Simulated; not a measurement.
## Input and output of a self-consistent single point for CsBr (P6_3/mmc, 8 atoms in the cell) (unnamed code)

Method of the run: PBE (plane waves, PAW; the unnamed code).

This input was run:

Input for the unnamed code:
```yaml
# CsBr
crystal:
  lattice:
    - [5.371524, 0.000000, 0.000000]
    - [-2.685762, 4.651876, 0.000000]
    - [0.000000, 0.000000, 23.199235]
  atoms:
    - { symbol: Cs, position: [0.333333, 0.666667, 0.171000] }
    - { symbol: Cs, position: [0.666667, 0.333333, 0.671000] }
    - { symbol: Cs, position: [0.666667, 0.333333, 0.829000] }
    - { symbol: Cs, position: [0.333333, 0.666667, 0.329000] }
    - { symbol: Br, position: [0.333333, 0.666667, 0.601600] }
    - { symbol: Br, position: [0.666667, 0.333333, 0.101600] }
    - { symbol: Br, position: [0.666667, 0.333333, 0.398400] }
    - { symbol: Br, position: [0.333333, 0.666667, 0.898400] }
kpoints:
  mp_grid:
    grid: [5, 5, 1]
hamiltonian:
  xc: pbe
  pseudopotentials:
    kind: paw
scf:
  occupations:
    method: cold
    width: 0.272
output:
  forces: true
  eigenvalues: true
  stress: true
```

Output (repeated stretches shortened):

```
WARN the atoms were moved onto the symmetric positions of the space group found under crystal.symmetry.tolerance 1.0e-5 (fractional …
WARN basis.ecutwfc = 420 eV, the default
WARN dft: RAYON_NUM_THREADS=1 ignored (pool sized by the plan → 1); use --threads N
Pseudopotentials: kind: paw
Pseudopotential: Cs, paw, valence charge 9
Pseudopotential: Br, paw, valence charge 7
Crystal: 8 atoms, lattice volume = 579.695 Å³
Basis set: ecut = 420 eV, 11279 PW (Γ), exchange–correlation on 72×72×320 points (8 copies of the dense FFT grid, shifted against one another)
Bands: 40, of which v1, the nominal top of the filled ones, is band 32 counted from 1 (31 counted from 0)
Symmetry: 24 space group operations
Space group: P63/mmc (ITA 194), of the structure as read, at distance tolerance 8.3e-5 Å
k-points: 5 of 25
Initial density: superposition of atomic densities (neutral atoms: chi_scale 0, normalization atom), corrected by the library's trained network
Initial wavefunctions: pseudopotential atomic-orbital guess
Eigensolver: davidson
Functional: x = pbe(κ = 0.804, μ = 0.2195149727645171), c = pbe(β = 0.06672455060314922)
SCF iter   1: F=—  HF=-33826.502132 eV  |F-HF|=—  |Δ(HF+E_count)|=         —  Δρ=1.04e-3  dr2=2.19e-2  ethr=1.77e-3  ⟨swp⟩=14.2  Hψ=1275  notcnv=0
all-band conjugate gradients solve this SCF's bands
preconditioner: auto → Resta (q_TF=auto, 1.890 Å⁻¹)
SCF iter   2: F=—  HF=-33826.499195 eV  |F-HF|=—  |Δ(HF+E_count)|=   2.94e-3  S|Δr|=  1.58e-10  Δρ=4.39e-4  dr2=3.35e-3  ethr=3.42e-5  ⟨swp⟩=2.8  Hψ=433  notcnv=0  defer=3
SCF iter   3: F=—  HF=-33826.500227 eV  |F-HF|=—  |Δ(HF+E_count)|=   1.03e-3  S|Δr|=  7.17e-11  Δρ=1.49e-4  dr2=4.00e-4  ethr=5.24e-6  ⟨swp⟩=2.4  Hψ=300  notcnv=0  defer=3
SCF iter   4: F=—  HF=-33826.500600 eV  |F-HF|=—  |Δ(HF+E_count)|=   3.73e-4  S|Δr|=  1.46e-12  Δρ=5.49e-5  dr2=4.05e-5  ethr=6.25e-7  ⟨swp⟩=2.0  Hψ=319  notcnv=0  defer=3
SCF iter   5: F=—  HF=-33826.500738 eV  |F-HF|=—  |Δ(HF+E_count)|=   1.38e-4  S|Δr|=  2.22e-11  Δρ=1.47e-5  dr2=2.25e-6  ethr=6.32e-8  ⟨swp⟩=2.0  Hψ=310  notcnv=0  defer=3
SCF iter   6: F=-33826.500743 eV  HF=-33826.500743 eV  |F-HF|=8.84e-8  |Δ(HF+E_count)|=   5.27e-6  S|Δr|=  6.57e-12  Δρ=2.26e-6  dr2=4.12e-8  ethr=1.56e-10  ⟨swp⟩=17.8  Hψ=1436  notcnv=0
SCF 1 converged in 6 iterations: F = -33826.500743 eV  dr2 = 4.12e-8
SCF converged after 6 iterations
Stability not checked (fill_not_monotonic)
Free energy (F): -33826.500743 eV
F+E_penalty+E_count: -33826.500743 eV  (lagrangian_ev)
Harris-Foulkes:  -33826.500743 eV  (|F-HF|=8.84e-8)
Internal energy: -33826.500743 eV  (E = F + TS)
E sigma→0 (E₀):  -33826.500743 eV
Fermi energy:    0.788881 eV
Step filling:    the computed levels leave a gap of 2.6111 eV = 9.6 smearing widths
--- Per-component energies (eV) ---
  E_band       = -497.861110
  E_kinetic    = 1101.721569
  E_local      = -3094.896014  (includes V_loc(G=0)·N_el)
  E_nonlocal   = 400.981302
  E_hartree    = 1072.374737
  E_xc         = -1756.166641
  E_vxc        = -921.093480  (∫ρ·V_xc dr)
  E_paw        = -29253.370028  (= ΣΔE_a)
  E_vpaw       = -129.320310  (= ΣTr[D̂ρ^β])
  E_aug_tail   = -0.000006  (compensation charges beyond the density's cutoff)
  E_ewald      = -2297.145662
  E_smearing   = 0.000000  (= −TS)
  E_closure    = -0.000000  (closes the sum)
  E_count      = -0.000000  (occupations off the electron count; not in F)
  Σ components = -33826.500743   (vs F -33826.500743, Δ=0.00e0)
--- Forces (eV/Å), atoms counted from 1 ---
  atom   1  Cs     0.00000000    -0.00000000    -1.06949290
  atom   2  Cs     0.00000000     0.00000000    -1.06949290
  atom   3  Cs    -0.00000000     0.00000000     1.06949290
  atom   4  Cs    -0.00000000    -0.00000000     1.06949290
  atom   5  Br    -0.00000000    -0.00000000     0.70710853
  atom   6  Br    -0.00000000     0.00000000     0.70710853
  atom   7  Br     0.00000000     0.00000000    -0.70710853
  atom   8  Br     0.00000000    -0.00000000    -0.70710853
  max |Σ_I F_I| component: 1.11e-15 eV/Å
--- Stress (GPa, compression-positive) ---
       -0.005575       0.000000      -0.000000
       -0.000000      -0.005575       0.000000
       -0.000000       0.000000      -0.610020
  P = ⅓ Tr σ = -0.2071 GPa (-2.071 kbar)
  The stress holds the Pulay correction. Without it, at fixed plane waves, as pw.x and ABINIT print it: P = -0.2093 GPa
--- Band table (eV; the first three rows and the last of 5) ---
  k-point 0: bands = ["-21.6773", "-21.6773", "-21.5453", "-21.5453", "-12.6691", "-12.6655", "-12.6639", "-12.6602", "-8.9939", "-8.9937", "-8.4423", "-8.4423", "-8.4423", "-8.4423", "-8.2895", "-8.2895", "-8.2895", "-8.2895", "-7.9722", "-7.9720", [...]
  k-point 1: bands = ["-21.6747", "-21.6747", "-21.5428", "-21.5428", "-12.6742", "-12.6712", "-12.6703", "-12.6673", "-9.0075", "-9.0073", "-8.4592", "-8.4591", "-8.4566", "-8.4566", "-8.3056", "-8.3055", "-8.3026", "-8.3026", "-7.9846", "-7.9843", [...]
  k-point 2: bands = ["-21.6706", "-21.6706", "-21.5389", "-21.5389", "-12.6824", "-12.6809", "-12.6805", "-12.6790", "-9.0243", "-9.0242", "-8.4917", "-8.4916", "-8.4794", "-8.4794", "-8.3258", "-8.3256", "-8.3236", "-8.3236", "-8.0106", "-8.0104", [...]
  k-point 4: bands = ["-21.6693", "-21.6693", "-21.5376", "-21.5376", "-12.6846", "-12.6839", "-12.6834", "-12.6826", "-9.0280", "-9.0280", "-8.5367", "-8.5367", "-8.4534", "-8.4533", "-8.3722", "-8.3722", "-8.2881", "-8.2879", "-8.0209", "-8.0207", [...]
```

The run converged in 6 iterations.

The starting cell was generated: these elements placed on a structure prototype, without a prior relaxation; it need not be a known phase or ordering of this composition. Its lattice was rescaled by a random factor within 2.5 % of one. Forces in this geometry exceed 1 eV/Å. The unnamed code's pressure includes its estimate of the finite-basis (Pulay) stress.
